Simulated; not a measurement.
# Stack of 2H-WOS under WGe2N4, shifted by a third of the diagonal in a perpendicular field, part 2 of 3

What dipole does a perpendicular field induce in the stack of 2H-WOS under WGe2N4, shifted by a third of the diagonal, and does the gap follow? A positive field points along +c.

Plane-wave DFT, LDA, built-in PAW.

So far. Step 2 (Relaxing the slab): The lattice constant a goes from 3.036 to 2.963 Å.

## (3) Single point, field 0

A sawtooth potential applies the field, turning back in the middle of the vacuum. With the dipole correction the typed value is the field outside the slab. The induced dipole is small, so the SCF threshold is tight.

The cell differs from the one that the last finished run ended in (c 57.837 → 31.329 Å).

input.yaml

```yaml
crystal:
  lattice:
    - [2.9629942324, 0.0, 0.0]
    - [-1.4814971162, 2.5660282766, 0.0]
    - [0.0, 0.0, 31.328702023]
  atoms:
    - { symbol: S, position: [0.3333333333, 0.6666666667, 0.2872765043] }
    - { symbol: W, position: [0.0, 0.0, 0.3390165982] }
    - { symbol: O, position: [0.3333333333, 0.6666666667, 0.3754529742] }
    - { symbol: "N", position: [0.3333333333, 0.6666666667, 0.4779778025] }
    - { symbol: Ge, position: [0.6666666667, 0.3333333333, 0.4974587393] }
    - { symbol: "N", position: [0.6666666667, 0.3333333333, 0.5567034251] }
    - { symbol: W, position: [0.3333333333, 0.6666666667, 0.5953497313] }
    - { symbol: "N", position: [0.6666666667, 0.3333333333, 0.6339965348] }
    - { symbol: Ge, position: [0.6666666667, 0.3333333333, 0.6932367616] }
    - { symbol: "N", position: [0.3333333333, 0.6666666667, 0.7127234957] }
kpoints:
  mp_grid: { grid: [18, 18, 1] }
  band_path:
    path: [[0, 0, 0], [0.5, 0, 0], [0.33333333, 0.33333333, 0], [0, 0, 0]]
    npoints: 16
hamiltonian:
  xc: lda
scf:
  occupations: { method: fermi_dirac, width: 0.05 }
  convergence: { dr2_threshold: 1.0e-10 }
efield:
  axis: 3
  dipole_correction: true
  ramp_position: 0.97
  ramp_width: 0.06
  amplitude: 0
output:
  dos: { projected: true, e_range: [-6, 5] }
  bader: true
  write_potential: true
  write_density: true
  volumetric_format: npy
  elf: true
```

On the command line:

```console
$ dft run input.yaml --threads 4 --pin off --max-ram 6144MiB --backend cpu --events-out ev --progress --plain --runs-dir out
```

Numbers of over 12 decimals in the logs are rounded to 6 here.

Output:

```text
[...]
Crystal: 10 atoms, lattice volume = 238.196 Å³
Basis set: ecut = 420 eV, 4557 PW (Γ)
Bands: 54, of which v1, the nominal top of the filled ones, is band 44 counted from 1 (43 counted from 0)
Symmetry: 6 space group operations
[...]
k-points: 37 of 324 (time reversal used)
[...]
SCF iter   1: F=—  HF=-31615.647893 eV  |F-HF|=—  |Δ(HF+E_count)|=         —  Δρ=1.17e-2  dr2=4.41e-1  ethr=1.77e-3  p=-0.006 e·Å  D=-4.58e-3 V/Å  ΔV_dip=0.14 eV  dr2_dipole=7.03e-3  V_vac-E_F(+/−)=5.15/5.01 eV  ⟨swp⟩=9.2  Hψ=9819  notcnv=0  defer=4
efield: sawtooth ramp at fractional position 0.9700 (set: `efield.ramp_position`, or a place that a band, a saddle search or an elastic batch's reference lends), width 0.0600; the density the first Hamiltonian is built on has a dipole p = -0.006 e·Å; the dipole correction subtracts the counter field D = -4.58e-3 V/Å, which shifts the + side's vacuum level by +0.14 eV against the − side's; the planar-averaged density in the ramp window peaks in size at 2.1e-5 e/Å³
[...]
SCF iter   2: F=—  HF=-31615.574833 eV  |F-HF|=—  |Δ(HF+E_count)|=   7.31e-2  Δρ=6.59e-3  dr2=1.20e-1  ethr=5.01e-4  p=-0.040 e·Å  D=-3.02e-2 V/Å  ΔV_dip=0.95 eV  dr2_dipole=5.53e-4  V_vac-E_F(+/−)=5.05/4.11 eV  ⟨swp⟩=3.0  Hψ=3837  notcnv=0  defer=87
[...]
SCF iter  15: F=-31615.549565 eV  HF=-31615.549565 eV  |F-HF|=7.64e-11  |Δ(HF+E_count)|=  5.82e-11  Δρ=7.88e-8  dr2=4.04e-11  ethr=1.00e-12  p=-0.067 e·Å  D=-5.06e-2 V/Å  ΔV_dip=1.58 eV  dr2_dipole=6.34e-12  V_vac-E_F(+/−)=5.31/3.73 eV  ⟨swp⟩=14.6  Hψ=5916  notcnv=0
SCF 1 converged in 15 iterations: F = -31615.549565 eV  dr2 = 4.04e-11
[...]
NSCF: frozen V_eff on 49 k-points
efield: sawtooth ramp at fractional position 0.9700 (kept from the solve that this one continues, or follows in the run), width 0.0600; the density the first Hamiltonian is built on has a dipole p = -0.067 e·Å; the dipole correction subtracts the counter field D = -5.06e-2 V/Å, which shifts the + side's vacuum level by +1.58 eV against the − side's; the planar-averaged density in the ramp window peaks in size at 2.1e-6 e/Å³
[...]
SCF converged after 15 iterations
Free energy (F): -31615.549565 eV
[...]
Internal energy: -31615.549525 eV  (E = F + TS)
E sigma→0 (E₀):  -31615.549545 eV
Entropy (-TS):   -0.000040 eV (-0.004 meV/atom)
Fermi energy:    4.586326 eV
Dipole field:    D = -0.050572 V/Å  (p = -0.066570 e·Å, saw-weighted, corrected)
Work function:   Φ+ = 5.3123 eV   Φ− = 3.7279 eV
Levels:          The Fermi level and band energies are counted from a zero that moves with the ramp; work functions are not
[...]
--- Band table (eV; the first three rows and the last of 37) ---
  k-point 0: bands = [... 40 lower, 1.4443, 2.0120, 3.3184, 4.1759, 5.7401, 5.7401, 6.3107, 6.3107, ... 6 higher]
  k-point 1: bands = [... 40 lower, 1.3833, 2.1176, 3.2676, 4.2160, 5.6754, 5.7564, 6.1956, 6.3670, ... 6 higher]
  k-point 2: bands = [... 40 lower, 1.2133, 2.1920, 3.0743, 4.1549, 5.5580, 5.7574, 5.9909, 6.4111, ... 6 higher]
  k-point 36: bands = [... 40 lower, 1.6339, 2.2010, 2.2700, 3.6475, 4.8918, 5.8584, 6.4539, 7.5282, ... 6 higher]
--- Bader charges: 10 sites ---
  site symbol  charge [e]  shift [e]
     0      S     -0.6011     0.0033
     1      W      1.6418     0.0034
     2      O     -1.0455     0.0001
     3      N     -1.4616     0.0194
     4     Ge      1.9717     0.0248
     5      N     -1.4183     0.0047
     6      W      1.8257     0.0013
     7      N     -1.4184     0.0047
     8     Ge      1.9719     0.0248
     9      N     -1.4664     0.0194
  estimated error of the sums over rays = 6.2e-4 e
```

Wall time 62 s (4 threads of Arm Neoverse V1, shared host); peak memory 0.95 GiB.

Numbers from this step:

```yaml
dipole_along_the_normal: -0.06657 e·Å
gap_along_the_path: 0.6706 eV
smallest_direct_gap_along_the_path: 1.244 eV
step_between_the_vacuum_levels: 1.584 eV
ionisation_energy_upper_face: 5.677 eV
electron_affinity_upper_face: 5.007 eV
ionisation_energy_lower_face: 4.093 eV
gap_the_smaller_of_path_and_mesh: 0.6706 eV
```

Running mean over a fixed 2.8 Å (it still follows the layers) of the planar mean; the ramp of the sawtooth is left out. Table of electron's electrostatic potential energy less the Fermi level by z:

```csv
z (Å),electron's electrostatic potential energy less the Fermi level (eV)
3.5,3.73
4.0,3.73
4.5,3.73
5.0,3.73
5.5,3.72
6.0,3.69
6.5,3.53
7.0,2.75
7.5,0.485
8.0,-2.29
8.5,-4.73
9.0,-8.19
9.5,-12.5
10.0,-14.7
10.5,-14.5
11.0,-13.1
11.5,-10.3
12.0,-5.73
12.5,-1.18
13.0,1.71
13.5,1.80
14.0,-1.65
14.5,-5.27
15.0,-7.68
15.5,-8.65
16.0,-9.40
16.5,-8.71
17.0,-8.19
17.5,-9.75
18.0,-11.8
18.5,-13.3
19.0,-12.9
19.5,-11.0
20.0,-8.98
20.5,-8.12
21.0,-9.21
21.5,-9.16
22.0,-8.36
22.5,-6.94
23.0,-3.93
23.5,0.121
24.0,3.74
24.5,5.04
25.0,5.26
25.5,5.30
26.0,5.31
26.5,5.31
27.0,5.31
27.5,5.31
28.0,5.31
```

The density of states has structure finer than the step of the table below, so its rows give means over 0.25 eV, whole bins alone (the curve runs from -6 to 2.3 eV). Peaks (eV: height): -4.370: 14.4, -3.880: 16.9, -3.050: 9.71, -2.690: 11.1, -1.640: 11.8, 1.860: 9.84, 2.130: 8.81.

Density of states against energy, zero at the Fermi level of the run, which the smearing sets inside the gap; means over each step:

energy (eV), density of states (states/eV a cell) and a bar:
```
    -5.75        5.3 #################
    -5.50        4.7 ###############
    -5.25        3.8 ############
    -5.00        3.8 ############
    -4.75        3.8 ############
    -4.50        5.4 #################
    -4.25        7.7 ########################
    -4.00        9.6 ##############################
    -3.75        7.2 ######################
    -3.50        5.4 #################
    -3.25        3.4 ###########
    -3.00        6.2 ###################
    -2.75        5.8 ##################
    -2.50        5.3 ################
    -2.25        0.8 ##
    -2.00        0.4 #
    -1.75        2.6 ########
    -1.50        3.3 ##########
    -1.25        1.4 ####
    -1.00        0.7 ##
    -0.75        0.4 #
    -0.50        0.6 ##
    -0.25        0.1 
     0.00        0.0 
     0.25        0.1 
     0.50        1.5 #####
     0.75        4.0 ############
     1.00        2.4 #######
     1.25        3.0 #########
     1.50        3.4 ###########
     1.75        6.0 ###################
     2.00        5.1 ################
```

Projected DOS per atom over height of the atomic layer and energy from the Fermi level. Layers: S W O N Ge N W N Ge N from below.

Ten even steps from '0' (0.00 states/eV) to '9' (2.63 states/eV), each cell a mean:
```
0311115121
2910001000
2610000000
2610000000
2600000000
0000000000
0000000000
0000001000
0000001000
0000004000
0000008000
0000000000
0511010101
0424020204
0004021204
1103042403
6313042403
9242021202
2011011101
1011011101
1012112112
1022111112
```
Columns: height of the atomic layer (Å) from 9 to 22.3 (not evenly spaced); rows upwards: energy from the Fermi level (eV) from -5.96 to 2.23.

Electronic bands along the path, in eV, zero at the Fermi level of the run, which the smearing sets inside the gap:

```csv
point,band 41,band 42,band 43,band 44,band 45,band 46,band 47,band 48
Γ,-3.14,-2.57,-1.27,-0.41,1.15,1.15,1.72,1.72
halfway,-3.75,-2.70,-2.51,-1.34,0.69,1.14,1.76,2.01
M,-3.11,-2.85,-2.63,-1.65,1.25,1.84,2.05,2.25
halfway,-3.04,-2.73,-2.39,-1.39,0.86,1.86,2.14,2.87
K,-2.95,-2.39,-2.32,-0.94,0.31,1.27,1.87,2.94
halfway,-3.39,-2.77,-2.58,-1.55,0.52,1.45,1.77,2.12
Γ,-3.14,-2.57,-1.27,-0.41,1.15,1.15,1.72,1.72
```

Electrostatic potential energy in the ca plane at fractional y = 0.667, with atoms of S and O and N and W within 0.2 Å of it. With pseudopotentials it is smooth inside the atoms' cores, unlike the true potential.

Values in eV, 5 rows by 16 columns, each cell a mean:
```
-17  -5   8   9   6 -10  -1   4   1   3   4  -8  -3   8   9   9
 -9  -2   8  10   6  -5   2   4 -10  -3   5  -3  -1   8   9   9
  0 -21  -7  10  -9 -23   5   0 -47 -27   6   1 -34   6  10   9
  1 -30 -13  10 -16 -33   6  -1 -52 -32   6  -1 -47   5  10   9
 -5  -4   5  10   4  -6   3   3 -23 -10   5   0  -5   8   9   9
```
Columns run along c (16.0 Å, from fractional 0.32 to 0.83 of the cell; values clipped at the 3rd and 97th percentile), rows up along a (3.0 Å). Atoms in or near the plane, at fractional coordinates: O at (0.38, 0.33), N at (0.48, 0.33), W at (0.60, 0.33), N at (0.71, 0.33).

ELF in the ca plane at fractional y = 0.667, with atoms of S and O and N and W within 0.2 Å of it. It is the smooth field of the valence electrons, not physical close to the nuclei.

Ten even steps from '0' (0.00) to '9' (0.94), each cell a mean:
```
00000000000000000123331243111000001223322467
00000000000000000122321243111000001222322467
00000000000000024677774222355410024665421245
00000000000000258998786313788740058877631122
00000000000001479994157325757961079835741012
00000000000001479993156325747961079725741012
00000000000001368997687313788850068877731122
00000000000000024778874222356420025666421245
```
Columns run along c (16.0 Å, from fractional 0.06 to 0.57 of the cell), rows up along a (3.0 Å). Atoms in or near the plane, at fractional coordinates: S at (0.29, 0.33), O at (0.38, 0.33), N at (0.48, 0.33).

Valence density in the ca plane at fractional y = 0.667, with atoms of S and O and N and W within 0.2 Å of it. It is the smooth field of the valence electrons, not physical close to the nuclei.

Values in e/Å³, 5 rows by 16 columns, each cell a mean:
```
0.0 0.0 0.0 0.0 0.0 0.1 0.3 0.9 0.3 0.1 0.0 0.2 0.4 0.3 0.5 0.4
0.0 0.0 0.0 0.0 0.0 0.3 0.5 0.6 0.5 0.1 0.0 0.3 0.5 0.2 0.4 0.8
0.0 0.0 0.0 0.0 0.1 0.8 0.9 0.4 2.9 1.1 0.1 1.6 1.4 0.1 0.6 4.2
0.0 0.0 0.0 0.0 0.1 0.8 0.8 0.4 4.1 1.6 0.1 2.1 1.8 0.1 0.8 4.7
0.0 0.0 0.0 0.0 0.0 0.5 0.7 0.5 0.8 0.3 0.0 0.6 0.7 0.2 0.4 1.7
```
Columns run along c (16.0 Å, from fractional 0.10 to 0.61 of the cell), rows up along a (3.0 Å). Atoms in or near the plane, at fractional coordinates: S at (0.29, 0.33), O at (0.38, 0.33), N at (0.48, 0.33), W at (0.60, 0.33).

The gap is 0.67 eV, with the valence edge 5.68 eV and the conduction edge 5.01 eV under the upper vacuum level. Spin-orbit coupling, left out in this run, matters for the bands of elements this heavy.

## (4) Single point, field 0.05 V/Å

Edit input.yaml of step 3 so:

```diff
@@ -31,6 +31,4 @@
   ramp_width: 0.06
-  amplitude: 0
+  amplitude: 0.05
 output:
-  dos: { projected: true, e_range: [-6, 5] }
-  bader: true
   write_potential: true
@@ -38,2 +36 @@
   volumetric_format: npy
-  elf: true
```

Output:

```text
[...]
Crystal: 10 atoms, lattice volume = 238.196 Å³
Basis set: ecut = 420 eV, 4557 PW (Γ)
Bands: 54, of which v1, the nominal top of the filled ones, is band 44 counted from 1 (43 counted from 0)
Symmetry: 6 space group operations
[...]
k-points: 37 of 324 (time reversal used)
[...]
k-point 0: bands = [... 40 lower, 1.4827, 2.0476, 3.2553, 4.2121, 5.6722, 5.6722, 6.2386, 6.2386, ... 6 higher]
  k-point 1: bands = [... 40 lower, 1.4218, 2.1534, 3.2038, 4.2527, 5.6079, 5.6882, 6.1233, 6.2952, ... 6 higher]
  k-point 2: bands = [... 40 lower, 1.2517, 2.2278, 3.0097, 4.1923, 5.4892, 5.6885, 5.9213, 6.4476, ... 6 higher]
  k-point 36: bands = [... 40 lower, 1.6715, 2.2004, 2.2391, 3.6852, 4.8230, 5.8961, 6.3808, 7.4589, ... 6 higher]
[key lines of the parts left out:]
SCF converged after 17 iterations
Free energy (F): -31615.546900 eV
Fermi energy:    4.570273 eV
Dipole field:    D = -0.030401 V/Å  (p = -0.040018 e·Å, saw-weighted, corrected)
```

Elapsed: 42 s, on 4 threads; peak memory 0.88 GiB.

The dipole is -0.0400 e·Å, 0.0266 e·Å from its value without field, and the gap 0.565 eV.

## (5) Single point, field -0.05 V/Å

Edit input.yaml of step 4 so:

```diff
@@ -31,3 +31,3 @@
   ramp_width: 0.06
-  amplitude: 0.05
+  amplitude: -0.05
 output:
```

Output:

```text
[...]
Crystal: 10 atoms, lattice volume = 238.196 Å³
Basis set: ecut = 420 eV, 4557 PW (Γ)
Bands: 54, of which v1, the nominal top of the filled ones, is band 44 counted from 1 (43 counted from 0)
Symmetry: 6 space group operations
[...]
k-points: 37 of 324 (time reversal used)
[...]
k-point 0: bands = [... 40 lower, 1.4053, 1.9751, 3.3830, 4.1387, 5.8097, 5.8097, 6.3846, 6.3846, ... 6 higher]
  k-point 1: bands = [... 40 lower, 1.3444, 2.0804, 3.3330, 4.1780, 5.7445, 5.8263, 6.2694, 6.4405, ... 6 higher]
  k-point 2: bands = [... 40 lower, 1.1743, 2.1546, 3.1408, 4.1161, 5.6282, 5.8280, 6.0614, 6.3726, ... 6 higher]
  k-point 36: bands = [... 40 lower, 1.5939, 2.1629, 2.3414, 3.6083, 4.9624, 5.8192, 6.5287, 7.5994, ... 6 higher]
[key lines of the parts left out:]
SCF converged after 17 iterations
Free energy (F): -31615.553555 eV
Fermi energy:    4.602632 eV
Dipole field:    D = -0.070634 V/Å  (p = -0.092979 e·Å, saw-weighted, corrected)
```

Elapsed: 41 s, on 4 threads; peak memory 0.89 GiB.

The dipole is -0.0930 e·Å, -0.0264 e·Å from its value without field, and the gap 0.779 eV.

## (6) Atoms held, field 0.1 V/Å

Edit input.yaml of step 5 so:

```diff
@@ -31,3 +31,3 @@
   ramp_width: 0.06
-  amplitude: -0.05
+  amplitude: 0.1
 output:
```

Output:

```text
[...]
Crystal: 10 atoms, lattice volume = 238.196 Å³
Basis set: ecut = 420 eV, 4557 PW (Γ)
Bands: 54, of which v1, the nominal top of the filled ones, is band 44 counted from 1 (43 counted from 0)
Symmetry: 6 space group operations
[...]
k-points: 37 of 324 (time reversal used)
[...]
k-point 0: bands = [... 40 lower, 1.5189, 2.0803, 3.1959, 4.2456, 5.6083, 5.6083, 6.1708, 6.1708, ... 6 higher]
  k-point 1: bands = [... 40 lower, 1.4579, 2.1862, 3.1439, 4.2866, 5.5443, 5.6241, 6.0550, 6.2276, ... 6 higher]
  k-point 2: bands = [... 40 lower, 1.2879, 2.2604, 2.9495, 4.2265, 5.4242, 5.6237, 5.8552, 6.4289, ... 6 higher]
  k-point 36: bands = [... 40 lower, 1.7054, 2.1350, 2.2754, 3.7195, 4.7584, 5.9303, 6.3119, 7.3936, ... 6 higher]
[key lines of the parts left out:]
SCF converged after 16 iterations
Free energy (F): -31615.545569 eV
Fermi energy:    4.554830 eV
Dipole field:    D = -0.009982 V/Å  (p = -0.013140 e·Å, saw-weighted, corrected)
```

The job ended after 40 s (4 threads; peak memory 0.88 GiB).

The dipole is -0.0131 e·Å, 0.0534 e·Å from its value without field, and the gap 0.466 eV.

## (7) Atoms held, field 0.2 V/Å

Edit input.yaml of step 6 so:

```diff
@@ -31,3 +31,3 @@
   ramp_width: 0.06
-  amplitude: 0.1
+  amplitude: 0.2
 output:
```

Output:

```text
[...]
Crystal: 10 atoms, lattice volume = 238.196 Å³
Basis set: ecut = 420 eV, 4557 PW (Γ)
Bands: 54, of which v1, the nominal top of the filled ones, is band 44 counted from 1 (43 counted from 0)
Symmetry: 6 space group operations
[...]
k-points: 37 of 324 (time reversal used)
[...]
k-point 0: bands = [... 40 lower, 1.5753, 2.1297, 3.0992, 4.2953, 5.5049, 5.5049, 6.0601, 6.0601, ... 6 higher]
  k-point 1: bands = [... 40 lower, 1.5143, 2.2351, 3.0470, 4.3365, 5.4408, 5.5203, 5.9429, 6.1175, ... 6 higher]
  k-point 2: bands = [... 40 lower, 1.3441, 2.3081, 2.8531, 4.2765, 5.3173, 5.5186, 5.7465, 6.3202, ... 6 higher]
  k-point 36: bands = [... 40 lower, 1.7553, 2.0289, 2.3340, 3.7688, 4.6542, 5.9792, 6.1987, 7.2875, ... 6 higher]
[key lines of the parts left out:]
SCF converged after 17 iterations
Free energy (F): -31615.547016 eV
Fermi energy:    4.527670 eV
Dipole field:    D = 0.032348 V/Å  (p = 0.042582 e·Å, saw-weighted, corrected)
```

Wall time 42 s (4 threads); peak memory 0.89 GiB.

The dipole is 0.0426 e·Å, 0.109 e·Å from its value without field, and the gap 0.312 eV.

## (8) Single point, field 0.3 V/Å

Edit input.yaml of step 7 so:

```diff
@@ -31,4 +31,6 @@
   ramp_width: 0.06
-  amplitude: 0.2
+  amplitude: 0.3
 output:
+  dos: { projected: true, e_range: [-6, 5] }
+  bader: true
   write_potential: true
@@ -36 +38,2 @@
   volumetric_format: npy
+  elf: true
```

Output:

```text
[...]
Crystal: 10 atoms, lattice volume = 238.196 Å³
Basis set: ecut = 420 eV, 4557 PW (Γ)
Bands: 54, of which v1, the nominal top of the filled ones, is band 44 counted from 1 (43 counted from 0)
Symmetry: 6 space group operations
[...]
k-points: 37 of 324 (time reversal used)
[...]
--- Bader charges: 10 sites ---
  site symbol  charge [e]  shift [e]
     0      S     -0.6131     0.0033
     1      W      1.6433     0.0034
     2      O     -1.0404     0.0001
     3      N     -1.4661     0.0194
     4     Ge      1.9712     0.0248
     5      N     -1.4191     0.0047
     6      W      1.8265     0.0013
     7      N     -1.4173     0.0047
     8     Ge      1.9729     0.0248
     9      N     -1.4578     0.0195
  estimated error of the sums over rays = 6.2e-4 e
[key lines of the parts left out:]
SCF converged after 18 iterations
Free energy (F): -31615.554178 eV
Fermi energy:    4.505364 eV
Dipole field:    D = 0.076731 V/Å  (p = 0.101005 e·Å, saw-weighted, corrected)
```

It took 68 s on 4 threads; peak memory 0.94 GiB; 4.4 min of CPU time.

The dipole is 0.101 e·Å, 0.168 e·Å from its value without field, and the gap 0.217 eV.

[end of part 2 of 3]

[Logs are printed without paths, hosts, clocks, repeated set-up lines and the standing remarks that a program may print on its own settings, such as how far it seeks lower states.]

[Hosts, paths, dates, database ids (printed as entryN), source tags and the programs' standing remarks are cut or masked in the printed files.]

[Maps of the electrostatic potential energy from the program leave out the sawtooth potential of an applied field or a dipole correction, so their vacuum need not be flat; planar profiles and work functions include it.]

[The density of states shown here was stored with 400 of the rows of the run's finer table, so its peaks can read low, often by over a quarter, or be missed, and its means over a window can be off by a tenth or more.]
